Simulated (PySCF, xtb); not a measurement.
C2HF4, SMILES F[C](C(F)F)F (connectivity only; charge and spin as stated), charge +1, multiplicity 1.

GFN2-xTB run with xtb at its own geometry gives an orbital gap of 2.05 eV.

Geometry optimised at r2SCAN-D4/def2-SVP. The multiplicity is an assumed one; other spin states were not compared. The isomer is the one that the SMILES or the coordinates give; other isomers of the formula were not compared. The values are those of a single conformer.

Q: What does ωB97X/def2-TZVP run with PySCF give? (An estimate is asked for; the answer gives what the named calculation found.)

A: gap 11.34 eV (levels -19.59 and -8.24 eV).
